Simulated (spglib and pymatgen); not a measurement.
Space group P-6m2 (No. 187); a = b = 2.9264 Å, c = 4.4276 Å, α = β = 90.00°, γ = 120.00°

```csv
atom,site,symmetry,x,y,z
Al,1b,-6m2,0.0000,0.0000,0.5000
Ag,1e,-6m2,0.6667,0.3333,0.0000
```

The cell is strained by -3 % along [110]; perpendicular directions and fractional coordinates are kept.

**Question.** Give the symmetry of the changed crystal and its independent sites.

**Answer.** Orthorhombic, point group mm2 (order 4, from 12), Pearson symbol oS4. (No energy is implied.) Sites in one of the equivalent settings:

Space group Amm2 (No. 38); a = 4.428 Å, b = 2.839 Å, c = 5.069 Å, α = β = γ = 90.00°

```csv
atom,site,symmetry,x,y,z
Al,2b,mm2,0.5000,0.5000,0.5000
Ag,2a,mm2,0.0000,0.0000,0.3333
```

The structure is the DFT-relaxed one (GGA, GGA+U or r2SCAN) of Materials Project entry mp-1228901. (spglib and pymatgen; tolerance 0.01 Å.)
